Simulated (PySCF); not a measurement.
Gas-phase reaction: 4 CH2F = 2 CH3F + CH2CF2

Energies from PySCF (xtb for GFN2), thermal terms from the rigid-rotor harmonic-oscillator model, ideal gas at 1 bar. † marks an energy on the PBE0/def2-TZVP geometry and frequencies; other levels use their own. 6-31G* has spherical d functions here. Open shells (unrestricted): CH2F (multiplicity 2); the rest are closed-shell singlets. GFN2 has no spin-polarisation term. B3LYP is the form with VWN-RPA correlation. CH2F: computed as isolated molecules; such fragments, hydroxides, amides, oligomers or adducts are transient or little studied in the gas. The harmonic model lacks anharmonicity and excited electronic states, which grow with temperature; levels with a mode under 35 cm⁻¹ are left out.

ΔH° and ΔS° at 298 K: B3LYP/6-31G* -676 kJ, -231 J/K; B3LYP/def2-TZVP† -653 kJ, -234 J/K; GFN2-xTB -876 kJ, -243 J/K.

With the heat capacities included, give log10 K (1 bar) at 600, 800, 1000, 1800, 2000 K from B3LYP/6-31G*, B3LYP/def2-TZVP†, GFN2-xTB.


| T (K) | B3LYP/6-31G* | B3LYP/def2-TZVP† | GFN2-xTB |
|---|---|---|---|
| 600 | 46.6 | 44.4 | 63.3 |
| 800 | 31.7 | 30.0 | 44.1 |
| 1000 | 22.8 | 21.4 | 32.6 |
| 1800 | 7.1 | 6.1 | 12.1 |
| 2000 | 5.1 | 4.3 | 9.5 |
